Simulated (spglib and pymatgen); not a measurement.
Simulated powder pattern, Cu Kα1, λ = 1.54056 Å (kinematic, ideal powder, no thermal factors, no anomalous dispersion; the 14 strongest lines at most, above 1 %, up to 2θ = 90°):

```json
[
 {"2θ (°)": "15.56", "I/Imax (%)": "100"},
 {"2θ (°)": "15.78", "I/Imax (%)": "35"},
 {"2θ (°)": "18.05", "I/Imax (%)": "22"},
 {"2θ (°)": "30.01", "I/Imax (%)": "17"},
 {"2θ (°)": "30.13", "I/Imax (%)": "32"},
 {"2θ (°)": "30.37", "I/Imax (%)": "15"},
 {"2θ (°)": "36.58", "I/Imax (%)": "98"},
 {"2θ (°)": "39.78", "I/Imax (%)": "21"},
 {"2θ (°)": "45.12", "I/Imax (%)": "23"},
 {"2θ (°)": "47.93", "I/Imax (%)": "25"},
 {"2θ (°)": "48.09", "I/Imax (%)": "22"},
 {"2θ (°)": "48.33", "I/Imax (%)": "13"},
 {"2θ (°)": "52.39", "I/Imax (%)": "33"},
 {"2θ (°)": "52.98", "I/Imax (%)": "30"}
]
```

### Question
Pick the candidate that matches the pattern.
A) Al(MoS2)4, R3m, hexagonal axes (No. 160), a = b = 6.9796 Å, c = 16.8325 Å, α = β = 90.00°, γ = 120.00°
B) Al2HgS4, Fd-3m, origin choice 1 (No. 227), a = b = c = 10.3174 Å, α = β = γ = 90.00°
C) Rb(MoS)3, P6₃/m (No. 176), a = b = 9.0913 Å, c = 4.4270 Å, α = β = 90.00°, γ = 120.00°
D) Ga(MoS2)4, F-43m (No. 216), a = b = c = 9.8319 Å, α = β = γ = 90.00°

### Answer
A, Al(MoS2)4, R3m, hexagonal axes (No. 160), a = b = 6.9796 Å, c = 16.8325 Å, α = β = 90.00°, γ = 120.00°

Other candidates: Ga(MoS2)4, DFT-relaxed, Materials Project mp-2885; Al2HgS4, DFT-relaxed, Materials Project mp-1104053; Rb(MoS)3, DFT-relaxed, Materials Project mp-8117.

Structure: Materials Project mp-554868, relaxed with DFT. Worked out with spglib and pymatgen to 0.01 Å.
